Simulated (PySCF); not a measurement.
Gas-phase reaction: 4 Al(CH3)3 ⇌ 2 Al2H6 + 3 C4H8 (cis-2-butene)

Method: PySCF energies plus ideal-gas RRHO corrections (1 bar). S°(298 K) at PBE0/def2-TZVP differs from the NASA 1993 table for C4H8 (cis-2-butene) (-6 J/mol/K); whether the harmonic model or the table's entry is off was not settled. † marks an energy on the PBE0/def2-TZVP geometry and frequencies; other levels use their own. MP2 freezes the core. 6-31G* has spherical d functions here. All species are closed-shell singlets. B3LYP is the form with VWN-RPA correlation. Methyl groups turn as free rotors in Al(CH3)3. Al2H6: computed as isolated molecules; such fragments, hydroxides, amides, oligomers or adducts are transient or little studied in the gas. MP2 isn't extrapolated to the basis-set limit; its ΔH°(298 K) is 383.2 kJ in def2-SVP and 482.5 kJ in def2-TZVPP. The harmonic model lacks anharmonicity and excited electronic states, which grow with temperature; levels with a mode under 35 cm⁻¹ are left out. Internal rotation in C4H8 (cis-2-butene) is treated as a harmonic vibration of one conformer, which makes the entropy rough.

ΔH° and ΔS° at 298 K: B3LYP/6-31G* 382 kJ, 47 J/K; M06-2X/def2-TZVP† 512 kJ, 46 J/K; MP2/def2-SVP† 383 kJ, 46 J/K; PBE0/def2-TZVP 457 kJ, 46 J/K; r2SCAN/def2-TZVP† 468 kJ, 46 J/K; ωB97X-V/def2-TZVP† 443 kJ, 46 J/K.

With the heat capacities included, give log10 K (1 bar) at 600, 800, 1600, 1800, 2000 K from B3LYP/6-31G*, M06-2X/def2-TZVP†, MP2/def2-SVP†, PBE0/def2-TZVP, r2SCAN/def2-TZVP†, ωB97X-V/def2-TZVP†.


```json
[
 {"T (K)": "600", "B3LYP/6-31G*": "-30.8", "M06-2X/def2-TZVP†": "-42.3", "MP2/def2-SVP†": "-31.1", "PBE0/def2-TZVP": "-37.5", "r2SCAN/def2-TZVP†": "-38.5", "ωB97X-V/def2-TZVP†": "-36.3"},
 {"T (K)": "800", "B3LYP/6-31G*": "-22.4", "M06-2X/def2-TZVP†": "-31.1", "MP2/def2-SVP†": "-22.7", "PBE0/def2-TZVP": "-27.6", "r2SCAN/def2-TZVP†": "-28.3", "ωB97X-V/def2-TZVP†": "-26.6"},
 {"T (K)": "1600", "B3LYP/6-31G*": "-9.2", "M06-2X/def2-TZVP†": "-13.8", "MP2/def2-SVP†": "-9.6", "PBE0/def2-TZVP": "-12.0", "r2SCAN/def2-TZVP†": "-12.3", "ωB97X-V/def2-TZVP†": "-11.5"},
 {"T (K)": "1800", "B3LYP/6-31G*": "-7.6", "M06-2X/def2-TZVP†": "-11.7", "MP2/def2-SVP†": "-8.0", "PBE0/def2-TZVP": "-10.1", "r2SCAN/def2-TZVP†": "-10.5", "ωB97X-V/def2-TZVP†": "-9.7"},
 {"T (K)": "2000", "B3LYP/6-31G*": "-6.3", "M06-2X/def2-TZVP†": "-10.1", "MP2/def2-SVP†": "-6.7", "PBE0/def2-TZVP": "-8.6", "r2SCAN/def2-TZVP†": "-8.9", "ωB97X-V/def2-TZVP†": "-8.3"}
]
```
